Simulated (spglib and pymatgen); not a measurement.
Space group Cmcm (No. 63); a = 5.2834 Å, b = 8.0454 Å, c = 6.5907 Å, α = β = γ = 90.00°

```csv
atom,site,symmetry,x,y,z
Ti,4a,2/m..,0.0000,0.0000,0.0000
P,4c,m2m,0.0000,0.3458,0.2500
O,8f,m..,0.0000,0.2382,0.0580
O,8g,..m,0.2446,0.4568,0.2500
```

The cell is strained by +2 % along [001]; perpendicular directions and fractional coordinates are kept.

Q: Give the symmetry of the changed crystal and its independent sites.

A: Orthorhombic, point group mmm (order 8, from 8), Pearson symbol oS24. Sites in one of the equivalent settings:

Space group Cmcm (No. 63); a = 5.283 Å, b = 8.045 Å, c = 6.722 Å, α = 90.00°, β = 90.00°, γ = 90.00°

```csv
atom,site,symmetry,x,y,z
Ti,4a,2/m..,0.0000,0.0000,0.0000
P,4c,m2m,0.0000,0.3458,0.2500
O,8f,m..,0.0000,0.2382,0.0580
O,8g,..m,0.2446,0.4568,0.2500
```

Structure: Materials Project mp-5839, relaxed with DFT. (spglib and pymatgen; tolerance 0.01 Å.)
